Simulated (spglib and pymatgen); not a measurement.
Space group P4/nmm, origin choice 1 (No. 129); a = 4.397 Å, b = 4.397 Å, c = 9.694 Å, α = 90.00°, β = 90.00°, γ = 90.00°

```
atom  site  symmetry       x       y       z
----  ----  --------  ------  ------  ------
Yb      2c       4mm  0.5000  0.0000  0.2624
Cu      2b      -4m2  0.5000  0.5000  0.5000
Sb      2a      -4m2  0.0000  0.0000  0.0000
Sb      2c       4mm  0.0000  0.5000  0.3467
```

The cell is strained by +3 % along [010]; perpendicular directions and fractional coordinates are kept.

Question: What space group results, and how do the sites split?

Answer: Orthorhombic, point group mmm (order 8, from 16), Pearson symbol oP8. Geometry alone; nothing is said of energy. Sites in one of the equivalent settings:

Space group Pmmn, origin choice 1 (No. 59); a = 4.3968 Å, b = 4.5287 Å, c = 9.6937 Å, α = 90.00°, β = 90.00°, γ = 90.00°

| atom | site | symmetry | x | y | z |
|---|---|---|---|---|---|
| Yb | 2b | mm2 | 0.5000 | 0.0000 | 0.2624 |
| Cu | 2a | mm2 | 0.5000 | 0.5000 | 0.5000 |
| Sb | 2a | mm2 | 0.0000 | 0.0000 | 0.0000 |
| Sb | 2b | mm2 | 0.0000 | 0.5000 | 0.3467 |

Structure: Materials Project mp-1078982, relaxed with DFT. By spglib and pymatgen, symprec 0.01 Å.
